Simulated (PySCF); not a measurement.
Gas-phase reaction: 2 AlH2Cl + Cl2 + N2 → 2 AlCl2NH2

Computed with PySCF and rigid-rotor harmonic-oscillator thermochemistry at 1 bar. † marks an energy on the PBE0/def2-TZVP geometry and frequencies. MP2 and CCSD(T) freeze the core. All species are closed-shell singlets. B3LYP is the form with VWN-RPA correlation. AlH2Cl, AlCl2NH2: computed as isolated molecules; such fragments, hydroxides, amides, oligomers or adducts are transient or little studied in the gas. MP2 isn't extrapolated to the basis-set limit; its ΔH°(298 K) is -730.8 kJ in def2-SVP and -770.3 kJ in def2-TZVPP. CCSD(T) isn't extrapolated to the basis-set limit; its ΔH°(298 K) is -691.0 kJ in def2-SVP and -731.4 kJ in def2-TZVPP. The harmonic model lacks anharmonicity and excited electronic states, which grow with temperature; levels with a mode under 35 cm⁻¹ are left out.

ΔH° and ΔS° at 298 K: B3LYP/def2-TZVP† -705 kJ, -275 J/K; CCSD(T)/def2-TZVPP† -731 kJ, -275 J/K; MP2/def2-SVP† -731 kJ, -275 J/K; PBE/def2-TZVP† -715 kJ, -275 J/K.

### Question
With the heat capacities included, give log10 K (1 bar) at 500, 1000, 1200, 1400, 2000 K from B3LYP/def2-TZVP†, CCSD(T)/def2-TZVPP†, MP2/def2-SVP†, PBE/def2-TZVP†.

### Answer
```tsv
T (K)	B3LYP/def2-TZVP†	CCSD(T)/def2-TZVPP†	MP2/def2-SVP†	PBE/def2-TZVP†
500	59.3	62.1	62.0	60.4
1000	22.7	24.1	24.1	23.2
1200	16.7	17.8	17.8	17.1
1400	12.3	13.3	13.3	12.7
2000	4.6	5.3	5.3	4.9
```
